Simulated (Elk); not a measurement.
Worked example: self-consistent single point of LiCl (I4mm, 2 atoms in the cell) in Elk.

Level of theory: Elk with PBEsol, all-electron FP-LAPW, Elk's shipped species files, APW+lo basis with extra local orbitals.

The change in words: lattice scaled by 0.98; ngridk: 4 4 4 → 6 6 6. Reference geometry:
```
CELL_PARAMETERS angstrom
      0.00000     2.57771     2.57771
      2.57771     0.00000     2.57771
      2.57771     2.57771     0.00000
ATOMIC_POSITIONS crystal
  Li 0.00970 0.00970 0.99030
  Cl 0.50000 0.50000 0.50000
```

Reference input (self-consistent single point, DFT, PBEsol, all-electron FP-LAPW, Elk's shipped species files, APW+lo basis with extra local orbitals): xctype = 22; rgkmax = 7.5; stype = 3; swidth = 0.00183747 Ha; ngridk = 4 4 4; gmaxvr = 14 1/bohr; nxlo = 2; lorbcnd = true; lmaxi = 3. This run's input differs from it in these lines:

```diff
@@ -28,3 +28,3 @@
 scale
-  6.888868921
+  6.751092077
 
@@ -48,3 +48,3 @@
 ngridk
-  4 4 4
+  6 6 6
```

The program printed (abridged):

```
│ Self-consistent loop started │
│ Loop number : 1 │
 total energy                :     -470.886424672
│ Loop number : 2 │
 total energy                :     -470.858315672
RMS change in Kohn-Sham potential (target) :    22.09315152     (  0.1000000000E-05)
Absolute change in total energy (target)   :   0.2810900048E-01 (  0.1000000000E-03)
│ Loop number : 3 │
 total energy                :     -469.620766137
RMS change in Kohn-Sham potential (target) :    11.22629862     (  0.1000000000E-05)
Absolute change in total energy (target)   :    1.244576785     (  0.1000000000E-03)
│ Loop number : 4 │
   [... lines left out ...]
Absolute change in total energy (target)   :   0.1257850215E-03 (  0.1000000000E-03)
│ Loop number : 13 │
 total energy                :     -468.442051124
RMS change in Kohn-Sham potential (target) :   0.1507209646E-05 (  0.1000000000E-05)
Absolute change in total energy (target)   :   0.3443217287E-04 (  0.1000000000E-03)
│ Loop number : 14 │
 total energy                :     -468.442049811
RMS change in Kohn-Sham potential (target) :   0.6274924237E-06 (  0.1000000000E-05)
Absolute change in total energy (target)   :   0.9920681350E-05 (  0.1000000000E-03)
Convergence targets achieved

│ Loop number : 15 │

Energies :
 Fermi                       :     0.639420621426E-01
 total energy                :     -468.442049383

Density of states at Fermi energy :   0.5442764375E-07
 (states/Hartree/unit cell)

Estimated indirect band gap :   0.2311540475
 from k-point      1 to k-point      1
Estimated direct band gap   :   0.2311540475
 at k-point      1

Charges :
 core                        :    10.00000000
 valence                     :    10.00000000
 interstitial                :    2.189690271
 muffin-tins (core leakage)
  species :    1 (Li)
   atom    1                 :    2.119288236     (   0.000000000    )
  species :    2 (Cl)
   atom    1                 :    15.69102149     (  0.1562503542E-04)
 total in muffin-tins        :    17.81030973
 total calculated charge     :    19.99947043
 total charge                :    20.00000000
 error                       :   0.5295689141E-03

│ Self-consistent loop stopped │
```

The run converged in 15 iterations. The count includes the last loop, which Elk runs after its targets are met. Against the reference run the free energy goes down by 4.6 meV/atom and the gap on the mesh goes from 5.938 to 6.290 eV.

The starting cell has typed, rounded lattice constants, without a prior relaxation at this level. Its lattice was rescaled by up to half a per cent. One atom was moved a little off its site on purpose. For this run, on top of that: lattice scaled by 0.98. Values depend on the basis (sphere radii, cutoffs, local orbitals), which need not be converged.
